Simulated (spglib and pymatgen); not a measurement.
# BaSm₂PtO₅: one structure

The cell below is in an arbitrary setting: basis, origin, orientation and order of atoms are not standard.

```yaml
crystal:
  lattice:
    - [6.74426, -6.74426, 0.00000]
    - [6.74426, 0.00000, 0.00000]
    - [6.74426, -6.74426, 5.97855]
  atoms:
    - { symbol: Ba, position: [0.64255, 0.37910, 0.16487] }
    - { symbol: Ba, position: [0.14255, 0.37910, 0.16487] }
    - { symbol: O, position: [0.76060, 0.87910, 0.90763] }
    - { symbol: O, position: [0.74612, 0.15748, 0.42211] }
    - { symbol: O, position: [0.03898, 0.87910, 0.90763] }
    - { symbol: O, position: [0.14255, 0.37910, 0.66487] }
    - { symbol: O, position: [0.52450, 0.87910, 0.42211] }
    - { symbol: O, position: [0.02450, 0.60072, 0.42211] }
    - { symbol: O, position: [0.26060, 0.15748, 0.90763] }
    - { symbol: O, position: [0.53898, 0.60072, 0.90763] }
    - { symbol: O, position: [0.64255, 0.37910, 0.66487] }
    - { symbol: O, position: [0.24612, 0.87910, 0.42211] }
    - { symbol: Pt, position: [0.64255, 0.87910, 0.16487] }
    - { symbol: Pt, position: [0.14255, 0.87910, 0.16487] }
    - { symbol: Sm, position: [0.46808, 0.87910, 0.66487] }
    - { symbol: Sm, position: [0.31702, 0.53016, 0.66487] }
    - { symbol: Sm, position: [0.96808, 0.22804, 0.66487] }
    - { symbol: Sm, position: [0.81702, 0.87910, 0.66487] }
```

Question: Find the space group, the conventional cell and the occupied Wyckoff positions.

Answer: Tetragonal, point group 4/mmm, Pearson symbol tP18; the primitive cell holds 18 atoms. Sites, in one of the equivalent choices of origin:

Space group P4/mbm (No. 127); a = 6.744 Å, b = 6.744 Å, c = 5.979 Å, α = 90.00°, β = 90.00°, γ = 90.00°

```
atom  site  symmetry       x       y       z
----  ----  --------  ------  ------  ------
Ba      2a     4/m..  0.0000  0.0000  0.0000
Sm      4h      m.2m  0.1745  0.3255  0.5000
Pt      2d      m.mm  0.0000  0.5000  0.0000
O       2b     4/m..  0.5000  0.5000  0.5000
O       8k       ..m  0.3608  0.1392  0.2572
```

Coordinates from mp-9757 of the Materials Project (computed, not measured). (spglib and pymatgen; tolerance 0.01 Å.)
